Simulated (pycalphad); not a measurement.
## Phase fractions of Ta-15.68Al (wt.%)

Source of the numbers: pycalphad with the COST 507 light-alloy database (1999); pressure 1 atm. The database dates from 1999; later assessments differ in places, in temperatures and in the compounds included. Phase fractions are per mole of atoms. Diffusion is slow at the low end, where real alloys seldom reach equilibrium.

| T (°C) | liquid | AL3TA2_H | SIGMA | AL3TA2_L |
|---|---|---|---|---|
| 1577 | 1.000 | - | - | - |
| 1477 | - | 0.744 | 0.256 | - |
| 1377 | - | 0.743 | 0.257 | - |
| 1277 | - | 0.742 | 0.258 | - |
| 1177 | - | - | 0.255 | 0.745 |
| 1077 | - | - | 0.250 | 0.750 |
| 977 | - | - | 0.246 | 0.754 |
| 877 | - | - | 0.241 | 0.759 |
| 777 | - | - | 0.237 | 0.763 |
| 677 | - | - | 0.233 | 0.767 |
| 577 | - | - | 0.229 | 0.771 |
| 477 | - | - | 0.225 | 0.775 |
| 377 | - | - | 0.222 | 0.778 |
| 277 | - | - | 0.218 | 0.782 |

Database names, with the compositions (at.%) that they take in these runs: AL3TA2_H: Al 60 Ta 40; SIGMA: Ta 57-61 Al 39-43; AL3TA2_L: Al 60 Ta 40.
